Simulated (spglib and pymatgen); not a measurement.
Space group P-62m (No. 189); a = 7.579 Å, b = 7.579 Å, c = 4.066 Å, α = 90.00°, β = 90.00°, γ = 120.00°

```csv
atom,site,symmetry,x,y,z
Nd,3g,m2m,0.4140,0.4140,0.5000
In,3f,m2m,0.0000,0.2470,0.0000
Cu,2c,-6..,0.3333,0.6667,0.0000
Cu,1b,-62m,0.0000,0.0000,0.5000
```

Generate every atomic position in the conventional cell.

9 atoms, in fractional coordinates:

| atom | x | y | z |
|---|---|---|---|
| Nd | 0.0000 | 0.5860 | 0.5000 |
| Nd | 0.4140 | 0.4140 | 0.5000 |
| Nd | 0.5860 | 0.0000 | 0.5000 |
| In | 0.0000 | 0.2470 | 0.0000 |
| In | 0.2470 | 0.0000 | 0.0000 |
| In | 0.7530 | 0.7530 | 0.0000 |
| Cu | 0.3333 | 0.6667 | 0.0000 |
| Cu | 0.6667 | 0.3333 | 0.0000 |
| Cu | 0.0000 | 0.0000 | 0.5000 |

Coordinates from mp-22696 of the Materials Project (computed, not measured). Worked out with spglib and pymatgen to 0.01 Å.
